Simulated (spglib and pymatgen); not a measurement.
# Lu₂MnS₄: one structure

An unreduced description of a crystal follows.

```yaml
crystal:
  lattice:
    - [5.43899, 5.43899, 10.87798]
    - [5.43899, 0.00000, -5.43899]
    - [10.87798, 10.87798, 10.87798]
  atoms:
    - { symbol: Lu, position: [0.31912, 0.94761, 0.15040] }
    - { symbol: Lu, position: [0.81912, 0.44761, 0.15040] }
    - { symbol: Lu, position: [0.81912, 0.94761, 0.65040] }
    - { symbol: Lu, position: [0.31912, 0.44761, 0.15040] }
    - { symbol: Mn, position: [0.81912, 0.94761, 0.27540] }
    - { symbol: Mn, position: [0.81912, 0.94761, 0.02540] }
    - { symbol: S, position: [0.81912, 0.94761, 0.40529] }
    - { symbol: S, position: [0.33868, 0.94761, 0.88573] }
    - { symbol: S, position: [0.29956, 0.94761, 0.41507] }
    - { symbol: S, position: [0.33868, 0.46717, 0.88573] }
    - { symbol: S, position: [0.85824, 0.46717, 0.37595] }
    - { symbol: S, position: [0.81912, 0.94761, 0.89551] }
    - { symbol: S, position: [0.78000, 0.42805, 0.92485] }
    - { symbol: S, position: [0.29956, 0.42805, 0.41507] }
```

What is the symmetry of this crystal? Give space group, standard cell and sites.

Cubic, point group m-3m, Pearson symbol cF56, spinel structure; the primitive cell holds 14 atoms. Sites, in one of the equivalent choices of origin:

Space group Fd-3m, origin choice 1 (No. 227); a = 10.8780 Å, b = 10.8780 Å, c = 10.8780 Å, α = 90.00°, β = 90.00°, γ = 90.00°

| atom | site | symmetry | x | y | z |
|---|---|---|---|---|---|
| Lu | 16c | .-3m | 0.1250 | 0.1250 | 0.1250 |
| Mn | 8b | -43m | 0.5000 | 0.5000 | 0.5000 |
| S | 32e | .3m | 0.3701 | 0.3701 | 0.3701 |

Structure: Materials Project mp-14305, relaxed with DFT. By spglib and pymatgen, symprec 0.01 Å.
